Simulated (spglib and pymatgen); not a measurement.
DyHo3 structure problem

Space group P6₃/mmc (No. 194); a = 7.2387 Å, b = 7.2387 Å, c = 5.5560 Å, α = 90.00°, β = 90.00°, γ = 120.00°

| atom | site | symmetry | x | y | z |
|---|---|---|---|---|---|
| Dy | 2d | -6m2 | 0.6667 | 0.3333 | 0.2500 |
| Ho | 6h | mm2 | 0.1664 | 0.3329 | 0.2500 |

Question: List the spots of the zero-order Laue zone for the beam along [110].

Answer: one of each Friedel pair, out to 0.79 1/Å (kinematic intensities, thin crystal, no double diffraction; above 0.5 % of the strongest):

| hkl | g (1/Å) | d (Å) | I (%) |
|---|---|---|---|
| 2 -2 0 | 0.319 | 3.134 | 30 |
| 002 | 0.360 | 2.778 | 100 |
| 2 -2 1 | 0.366 | 2.730 | 73 |
| 2 -2 -1 | 0.366 | 2.730 | 73 |
| 2 -2 2 | 0.481 | 2.079 | 16 |
| 2 -2 -2 | 0.481 | 2.079 | 16 |
| 2 -2 3 | 0.627 | 1.594 | 30 |
| 2 -2 -3 | 0.627 | 1.594 | 30 |
| 4 -4 0 | 0.638 | 1.567 | 9.7 |
| 4 -4 1 | 0.663 | 1.508 | 27 |
| 4 -4 -1 | 0.663 | 1.508 | 27 |
| 004 | 0.720 | 1.389 | 31 |
| 4 -4 2 | 0.733 | 1.365 | 7.4 |
| 4 -4 -2 | 0.733 | 1.365 | 7.4 |
| 2 -2 4 | 0.787 | 1.270 | 6.4 |
| 2 -2 -4 | 0.787 | 1.270 | 6.4 |

Structure: Materials Project mp-1183844, relaxed with DFT. (spglib and pymatgen; tolerance 0.01 Å.)
